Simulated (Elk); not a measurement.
Elk run on FeO (Fm-3m, 4 atoms in the cell): self-consistent single point.

Method: PBE, all-electron FP-LAPW, Elk's shipped species files, LAPW+lo basis run with Elk.

The change in words: lattice scaled by 0.98. Reference geometry:
```yaml
crystal:
  lattice:
    - [4.34386, 2.17193, 2.17193]
    - [2.17193, 4.34386, 2.17193]
    - [2.17193, 2.17193, 4.34386]
  atoms:
    - { symbol: Fe, position: [0.00000, 0.00000, 0.00000], spin: 4.0 }
    - { symbol: Fe, position: [0.50000, 0.50000, 0.50000], spin: -4.0 }
    - { symbol: O, position: [0.25000, 0.25000, 0.25000] }
    - { symbol: O, position: [0.75000, 0.75000, 0.75000] }
```
(The spins are starting values, not results.)

Reference input (self-consistent single point, DFT, PBE, all-electron FP-LAPW, Elk's shipped species files, LAPW+lo basis): xctype = 20; spinpol = true; rgkmax = 7.5; swidth = 0.000734986 Ha; ngridk = 7 7 7; reducebf = 0.8; gmaxvr = 14 1/bohr; nxoapwlo = 1; rmtscf = 0.91; nempty = 8 per atom; maxscl = 100; bfcmt = [[0.0, 0.0, -2.0], [0.0, 0.0, 2.0], [0.0, 0.0, 0.0], [0.0, 0.0, 0.0]]. This run's input differs from it in these lines:

```diff
@@ -37,5 +37,5 @@
 avec
-    4.3438560000    2.1719280000    2.1719280000
-    2.1719280000    4.3438560000    2.1719280000
-    2.1719280000    2.1719280000    4.3438560000
+    4.2569790000    2.1284890000    2.1284890000
+    2.1284890000    4.2569790000    2.1284890000
+    2.1284890000    2.1284890000    4.2569790000
```

Log, with long lists cut:

```
│ Self-consistent loop started │
│ Loop number : 1 │
 total energy                :     -2705.14984217
 total moment                :  -0.1687955781E-14
│ Loop number : 2 │
 total energy                :     -2705.22446721
 total moment                :  -0.1719881072E-14
RMS change in Kohn-Sham potential (target) :    1.791240669     (  0.1000000000E-05)
Absolute change in total energy (target)   :   0.7462504158E-01 (  0.1000000000E-03)
│ Loop number : 3 │
 total energy                :     -2702.49491711
 total moment                :  -0.8958587482E-15
RMS change in Kohn-Sham potential (target) :    1.604421163     (  0.1000000000E-05)
   [... lines left out ...]
│ Loop number : 34 │
 total energy                :     -2696.24533315
 total moment                :  -0.9378905060E-15
RMS change in Kohn-Sham potential (target) :   0.2525017100E-05 (  0.1000000000E-05)
Absolute change in total energy (target)   :   0.2415943391E-04 (  0.1000000000E-03)
│ Loop number : 35 │
 total energy                :     -2696.24530631
 total moment                :  -0.1356394442E-14
RMS change in Kohn-Sham potential (target) :   0.7887950541E-06 (  0.1000000000E-05)
Absolute change in total energy (target)   :   0.3287738764E-04 (  0.1000000000E-03)
Convergence targets achieved

│ Loop number : 36 │

Energies :
 Fermi                       :     0.340405944018
 xc effective B-field        :    -0.470553864993
 external B-field            :      0.00000000000
 total energy                :     -2696.24528272
 (external B-field energy excluded from total)

Density of states at Fermi energy :    119.4609210
 (states/Hartree/unit cell)

Estimated indirect band gap :   0.8435005757E-03
 from k-point      6 to k-point     44
Estimated direct band gap   :   0.3461365826E-02
 at k-point     40

Charges :
 core                        :    24.00000000
 valence                     :    44.00000000
 interstitial                :    4.746709621
 muffin-tins (core leakage)
  species :    1 (Fe)
   atom    1                 :    24.36208140     (  0.1901767632E-10)
   [... lines left out ...]

Moments :
 interstitial                :  -0.1864003444E-15
 muffin-tins
  species :    1 (Fe)
   atom    1                 :    3.400545871
   atom    2                 :   -3.400545871
  species :    2 (O)
   atom    1                 :   0.1136259401E-21
   atom    2                 :   0.1136259401E-21
 total in muffin-tins        :  -0.8881781924E-15
 total moment                :  -0.1074578537E-14

│ Self-consistent loop stopped │
```

The run converged in 36 iterations. The count includes the last loop, which Elk runs after its targets are met. Against the reference run the free energy goes down by 2.4 meV/atom.

The starting cell has typed, rounded lattice constants, without a prior relaxation at this level. Its lattice was rescaled by a random factor within 2.5 % of one. For this run, on top of that: lattice scaled by 0.98. The magnetic order is the one reached from the typed start; others were not searched systematically. Values depend on the basis (sphere radii, cutoffs, local orbitals), which need not be converged. The log's line on a gap gives a spacing of levels on this mesh, which the program prints for metals too.

Cost on one core of a shared machine: roughly 5 min.
